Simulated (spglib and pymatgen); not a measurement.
Space group Pbam (No. 55); a = 5.9574 Å, b = 11.5247 Å, c = 3.5644 Å, α = β = γ = 90.00°

```tsv
atom	site	symmetry	x	y	z
Dy	4g	..m	0.1281	0.1501	0.0000
B	4h	..m	0.2887	0.3144	0.5000
B	4h	..m	0.3633	0.4699	0.5000
B	4h	..m	0.3876	0.0467	0.5000
B	4h	..m	0.4749	0.1911	0.5000
Os	4g	..m	0.1411	0.4064	0.0000
```

Q: Expand the sites to the full conventional cell.

A: 24 atoms, in fractional coordinates:

```tsv
atom	x	y	z
Dy	0.1281	0.1501	0.0000
Dy	0.3719	0.6501	0.0000
Dy	0.6281	0.3499	0.0000
Dy	0.8719	0.8499	0.0000
B	0.2113	0.8144	0.5000
B	0.2887	0.3144	0.5000
B	0.7113	0.6856	0.5000
B	0.7887	0.1856	0.5000
B	0.1367	0.9699	0.5000
B	0.3633	0.4699	0.5000
B	0.6367	0.5301	0.5000
B	0.8633	0.0301	0.5000
B	0.1124	0.5467	0.5000
B	0.3876	0.0467	0.5000
B	0.6124	0.9533	0.5000
B	0.8876	0.4533	0.5000
B	0.0251	0.6911	0.5000
B	0.4749	0.1911	0.5000
B	0.5251	0.8089	0.5000
B	0.9749	0.3089	0.5000
Os	0.1411	0.4064	0.0000
Os	0.3589	0.9064	0.0000
Os	0.6411	0.0936	0.0000
Os	0.8589	0.5936	0.0000
```

The structure is the DFT-relaxed one (GGA, GGA+U or r2SCAN) of Materials Project entry mp-1192250. (spglib and pymatgen; tolerance 0.01 Å.)
